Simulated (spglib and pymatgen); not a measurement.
**Ba2Re6S11: one structure**

Space group R-3c, hexagonal axes (No. 167); a = b = 9.2752 Å, c = 32.1757 Å, α = β = 90.00°, γ = 120.00°

```csv
atom,site,symmetry,x,y,z
Ba,12c,3.,0.0000,0.0000,0.1884
Re,36f,1,0.1725,0.1505,0.0337
S,12c,3.,0.0000,0.0000,0.0908
S,18e,.2,0.2690,0.2690,0.7500
S,36f,1,0.0414,0.3198,0.0302
```

Primitive lattice vectors (Å):
```
 4.6376   2.6775  10.7252
-4.6376   2.6775  10.7252
 0.0000  -5.3550  10.7252
```

Q: Compute the reciprocal basis b1, b2, b3 (a_i·b_j = 2π δ_ij).

A: rows in 1/Å:
```
 0.6774   0.3911   0.1953
-0.6774   0.3911   0.1953
 0.0000  -0.7822   0.1953
```

Zone volume 0.3104 Å⁻³.

Q: Reduce the Γ-centred 3×3×3 Monkhorst–Pack mesh by symmetry and time reversal: how many points are left?

A: 6 of 27.

Coordinates from mp-14406 of the Materials Project (computed, not measured). Analysis: spglib and pymatgen, 0.01 Å.
